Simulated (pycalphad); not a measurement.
All values are pycalphad results on the COST 507 light-alloy database (1999) (1 atm), not direct measurements. The data set is of 1999 and partly superseded. Phase fractions are per mole of atoms. Diffusion is slow at the low end, where real alloys seldom reach equilibrium.

Task: Give the equilibrium state of Mn-79.22Ti (wt.%) at 710 K.

Result: HCP_A3, fraction 0.630, with 99.81 Ti wt.%; ALPHA_TIMN, fraction 0.370, with 46.6 Ti wt.%.

Task: Give the equilibrium state of Mn-79.22Ti (wt.%) at 830 K.

Result: BCC_A2, fraction 0.963, with 80.5 Ti wt.%; ALPHA_TIMN, fraction 0.037, with 46.6 Ti wt.%.

Database names, with the compositions (at.%) that they take in these runs: ALPHA_TIMN: Mn 50 Ti 50. BCC_A2 is bcc; HCP_A3 is hcp.
